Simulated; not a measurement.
HCl₅Si₂, charge -1, doublet, geometry from GFN2-xTB (a state made from the parent by changing its charge; the spin is typed, not shown lowest) (a gas-phase anion, which may not be bound at this level); B3LYP/STO-3G.

The input:
Input for the program:
```yaml
crystal:
  periodic: [false, false, false]
  atoms:
    - {symbol: Cl, position_ang: [2.00365584, -1.98281306, 0.40230230]}
    - {symbol: Si, position_ang: [1.45854084, -0.23801100, -0.60294710]}
    - {symbol: Cl, position_ang: [2.52260769, 1.26642495, 0.37503303]}
    - {symbol: Si, position_ang: [-0.71568599, 0.11546027, 0.13756607]}
    - {symbol: Cl, position_ang: [-2.36389574, 0.39125038, 1.63251723]}
    - {symbol: Cl, position_ang: [-1.19921545, 1.84676926, -0.97595558]}
    - {symbol: Cl, position_ang: [-1.71731132, -1.39710933, -0.94873129]}
    - {symbol: H, position_ang: [2.42073467, -0.40116737, -1.73248226]}
basis:
  gaussian:
    orbitals: STO-3G
    fitting: {mean_field: cc-pVTZ-JKFIT}
hamiltonian:
  xc: b3lyp
total_charge: -1
magnetization: {spin_polarized: true, initial_magnetization: 1}
```

The log (banner, timings and long lists left out):

```
Functional definition: B3LYP
877 factors; integrals over basis functions are off by at most 8.5e-4 eV
mean field evaluation 1: about -77518.5451 eV, gradient 2.6e1 eV
mean field evaluation 2: about -77514.0574 eV, gradient 3.8e1 eV
mean field evaluation 4: about -77525.3757 eV, gradient 7.8e-1 eV
mean field evaluation 8: about -77525.3879 eV, gradient 7.5e-3 eV
mean field -77525.38786800 eV, -2849.0054555539 hartree, gradient 8.8e-5 eV, S^2 0.754065; 0 other end points of the search recorded, 0 dependent functions left out
reference -77525.38809879 eV, -2849.0054640349 hartree; 58, 57 occupied and 6, 7 virtual orbitals, 877 factors
Total energy: -77525.38809879 eV, -2849.0054640349 hartree
```
